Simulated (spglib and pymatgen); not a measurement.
```
Tm4CdPd
1.0
    0.00000     6.71661     6.71661
    6.71661     0.00000     6.71661
    6.71661     6.71661     0.00000
Tm Cd Pd
16 4 4
Direct
  0.39529   0.81413   0.39529
  0.39529   0.39529   0.81413
  0.39529   0.39529   0.39529
  0.81413   0.39529   0.39529
  0.56087   0.93913   0.93913
  0.56087   0.56087   0.93913
  0.93913   0.56087   0.56087
  0.93913   0.93913   0.56087
  0.93913   0.56087   0.93913
  0.56087   0.93913   0.56087
  0.18490   0.81510   0.81510
  0.18490   0.18490   0.81510
  0.81510   0.18490   0.18490
  0.81510   0.81510   0.18490
  0.81510   0.18490   0.81510
  0.18490   0.81510   0.18490
  0.16775   0.49675   0.16775
  0.16775   0.16775   0.49675
  0.16775   0.16775   0.16775
  0.49675   0.16775   0.16775
  0.60503   0.18491   0.60503
  0.60503   0.60503   0.18491
  0.60503   0.60503   0.60503
  0.18491   0.60503   0.60503
```

**Question.** Give the reciprocal lattice vectors (with 2π) and the volume of the Brillouin zone.

**Answer.** rows in 1/Å:
```
-0.4677   0.4677   0.4677
 0.4677  -0.4677   0.4677
 0.4677   0.4677  -0.4677
```

Zone volume 0.4093 Å⁻³.

**Question.** How many irreducible k-points remain of a Γ-centred 6×6×6 mesh, with time reversal?

**Answer.** 16 of 216.

**Question.** Give a standard band path and its points in this reciprocal basis.

**Answer.** This is not unique; one that fits is the path of Hinuma et al. (seekpath, lattice type cF2): Γ–X, X–U, K–Γ, Γ–L, L–W, W–X.

```tsv
point	k1	k2	k3
Γ	0.0000	0.0000	0.0000
X	0.5000	0.0000	0.5000
U	0.6250	0.2500	0.6250
K	0.3750	0.3750	0.7500
L	0.5000	0.5000	0.5000
W	0.5000	0.2500	0.7500
```

Structure: Materials Project mp-1208067, relaxed with DFT. Analysis: spglib and pymatgen, 0.01 Å.
